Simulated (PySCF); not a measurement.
A structure optimised at PBE-D3(BJ)/def2-SVP, used in a PySCF frequency run:

```xyz
9

Al    -0.9458     0.2851     0.2689
As     1.2937    -0.4622    -0.3617
H      1.7329    -0.2956     1.1060
H      1.6573     1.0003    -0.6930
F     -1.6151    -0.4746     1.6201
C     -2.0597     1.5893    -0.6693
H     -3.0597     1.1609    -0.8921
H     -1.6081     1.9380    -1.6197
H     -2.2268     2.4789    -0.0248
```
Charge 0, spin multiplicity 1.

Write its SMILES and formula.

[CH3][Al]([F])[AsH2], CH5AlAsF

What are its rotational constants (standard atomic weights)?

5.5779, 1.5713, 1.2494 GHz
